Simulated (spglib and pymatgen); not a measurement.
Y(SiOs)2: one structure

Given:

```cif
data_Os2Si2Y
_chemical_formula_sum 'Y1 Si2 Os2'
_space_group_name_H-M_alt 'P 1'
_space_group_IT_number 1
_cell_length_a 5.63335
_cell_length_b 5.63335
_cell_length_c 5.63335
_cell_angle_alpha 136.507
_cell_angle_beta 136.507
_cell_angle_gamma 63.197
loop_
_space_group_symop_operation_xyz
  'x, y, z'
loop_
_atom_site_label
_atom_site_type_symbol
_atom_site_fract_x
_atom_site_fract_y
_atom_site_fract_z
_atom_site_occupancy
Y1 Y 0.00000 0.00000 0.00000 1
Si1 Si 0.36996 0.36996 0.00000 1
Si2 Si 0.63004 0.63004 0.00000 1
Os1 Os 0.25000 0.75000 0.50000 1
Os2 Os 0.75000 0.25000 0.50000 1
```

### Question
What is the symmetry of this crystal? Give space group, standard cell and sites.

### Answer
Tetragonal, point group 4/mmm, Pearson symbol tI10; the primitive cell holds 5 atoms. Sites, in one of the equivalent choices of origin:

Space group I4/mmm (No. 139); a = 4.1743 Å, b = 4.1743 Å, c = 9.5963 Å, α = 90.00°, β = 90.00°, γ = 90.00°

```tsv
atom	site	symmetry	x	y	z
Y	2a	4/mmm	0.0000	0.0000	0.0000
Si	4e	4mm	0.0000	0.0000	0.3700
Os	4d	-4m2	0.0000	0.5000	0.2500
```

Coordinates from mp-567749 of the Materials Project (computed, not measured). By spglib and pymatgen, symprec 0.01 Å.
